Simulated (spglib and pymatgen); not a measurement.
Data:

```yaml
crystal:
  lattice:
    - [0.00000, 4.81292, 4.81292]
    - [4.81292, 0.00000, 4.81292]
    - [4.81292, 4.81292, 0.00000]
  atoms:
    - { symbol: Cs, position: [0.75000, 0.75000, 0.75000] }
    - { symbol: Cs, position: [0.25000, 0.25000, 0.25000] }
    - { symbol: Cs, position: [0.50000, 0.50000, 0.50000] }
    - { symbol: Sc, position: [0.00000, 0.00000, 0.00000] }
    - { symbol: F, position: [0.78990, 0.21010, 0.21010] }
    - { symbol: F, position: [0.21010, 0.78990, 0.78990] }
    - { symbol: F, position: [0.21010, 0.78990, 0.21010] }
    - { symbol: F, position: [0.78990, 0.21010, 0.78990] }
    - { symbol: F, position: [0.21010, 0.21010, 0.78990] }
    - { symbol: F, position: [0.78990, 0.78990, 0.21010] }
```

Problem. Determine the space group and list the independent atoms.

Solution. Cubic, point group m-3m, Pearson symbol cF40; the primitive cell holds 10 atoms. Sites, in one of the equivalent choices of origin:

Space group Fm-3m (No. 225); a = 9.626 Å, b = 9.626 Å, c = 9.626 Å, α = 90.00°, β = 90.00°, γ = 90.00°

```json
[
 {"atom": "Cs", "site": "8c", "symmetry": "-43m", "x": "0.2500", "y": "0.2500", "z": "0.2500"},
 {"atom": "Cs", "site": "4b", "symmetry": "m-3m", "x": "0.5000", "y": "0.5000", "z": "0.5000"},
 {"atom": "Sc", "site": "4a", "symmetry": "m-3m", "x": "0.0000", "y": "0.0000", "z": "0.0000"},
 {"atom": "F", "site": "24e", "symmetry": "4m.m", "x": "0.0000", "y": "0.0000", "z": "0.2101"}
]
```

The structure is the DFT-relaxed one (GGA, GGA+U or r2SCAN) of Materials Project entry mp-1112965. Worked out with spglib and pymatgen to 0.01 Å.
